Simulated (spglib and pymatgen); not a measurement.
LaCrSb₃ in Pbcm

Space group Pbcm (No. 57); a = 13.3831 Å, b = 6.2189 Å, c = 6.3244 Å, α = β = γ = 90.00°

| atom | site | symmetry | x | y | z |
|---|---|---|---|---|---|
| La | 4d | ..m | 0.3105 | 0.0041 | 0.2500 |
| Cr | 4c | 2.. | 0.0904 | 0.7500 | 0.0000 |
| Sb | 4d | ..m | 0.0633 | 0.1063 | 0.2500 |
| Sb | 4d | ..m | 0.2169 | 0.0002 | 0.7500 |
| Sb | 4c | 2.. | 0.5014 | 0.2500 | 0.0000 |

The cell is strained by +3 % along [111]; perpendicular directions and fractional coordinates are kept.

### Question
Which space group has the crystal after this change?

### Answer
Triclinic, point group -1 (order 2, from 8), Pearson symbol aP20. Geometry alone; nothing is said of energy. Sites in one of the equivalent settings:

Space group P-1 (No. 2); a = 6.247 Å, b = 6.354 Å, c = 13.663 Å, α = 88.88°, β = 88.90°, γ = 89.47°

```csv
atom,site,symmetry,x,y,z
La,2i,1,0.5041,0.2500,0.6895
La,2i,1,0.0041,0.2500,0.3105
Cr,2i,1,0.7500,0.5000,0.0904
Cr,2i,1,0.7500,0.0000,0.0904
Sb,2i,1,0.3937,0.7500,0.0633
Sb,2i,1,0.1063,0.2500,0.0633
Sb,2i,1,0.0002,0.7500,0.2169
Sb,2i,1,0.4998,0.2500,0.2169
Sb,2i,1,0.2500,0.5000,0.5014
Sb,2i,1,0.2500,0.0000,0.5015
```

Coordinates from mp-19861 of the Materials Project (computed, not measured). (spglib and pymatgen; tolerance 0.01 Å.)
